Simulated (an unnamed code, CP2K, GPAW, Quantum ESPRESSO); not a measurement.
NaPt (P1, 2 atoms in the cell) computed with different codes at matched settings

Self-consistent single point.

```yaml
crystal:
  lattice:
    - [2.85097, 0.00000, 0.00000]
    - [-1.42548, 2.46901, 0.00000]
    - [0.00000, 0.00000, 4.88983]
  atoms:
    - { symbol: Na, position: [0.66306, 0.36639, 0.49971] }
    - { symbol: Pt, position: [0.33694, 0.63361, 0.00029] }
```

Shared settings, as the unnamed code writes them: kpoints.mp_grid.grid = 11 11 6; scf.occupations.method = gaussian; scf.occupations.width = 0.05 eV. Potentials and cutoffs stand in the table.

```
code                                                                                             model  pressure (GPa)  largest force (eV/Å)       cutoff
----------------  ------------------------------------------------------------------------------------  --------------  --------------------  -----------
CP2K              LDA (Pade form), GPW, DZVP-MOLOPT-SR-GTH basis, GTH-PADE potentials (GTH_POTENTIALS)          -13.89                     –  grid 950 Ry
Quantum ESPRESSO                                   LDA (PZ), GBRV 1.5 ultrasoft (LDA) pseudopotentials           -8.25                 0.139        40 Ry
GPAW                                     LDA (Perdew-Wang 92), GPAW PAW datasets LDA (gpaw-data 1.0.1)           -7.68                 0.135       850 eV
unnamed                                                            LDA (PW92), PAW files made with PBE           -7.93                 0.137      default
```

A dash marks a value that a program does not give, or that is left out as unsure.

On the unnamed code's run: spin-orbit coupling is off. Spin polarisation is off.

The spread over the programs that give each value: pressure within 6.21 GPa; largest force within 0.004 eV/Å.

CP2K uses small atom-centred bases, whose incompleteness enters pressures, forces and empty levels differently from a plane-wave cutoff. The unnamed code's pressure is given at a fixed set of plane waves, as the other plane-wave codes print theirs. The same LDA comes in different parametrisations, which differ slightly. In the pressure, CP2K (by 5.97) lies more than 1 GPa from the median of the plane-wave programs.

The starting cell comes from a database of computed structures (which also holds hypothetical and non-ambient phases and stackings), without a prior relaxation at this level. Its atoms were displaced at random from the sites of space group no. 187.

Left out of this page: Elk (not drawn, or without a comparable value).

Keys are those of the unnamed code.
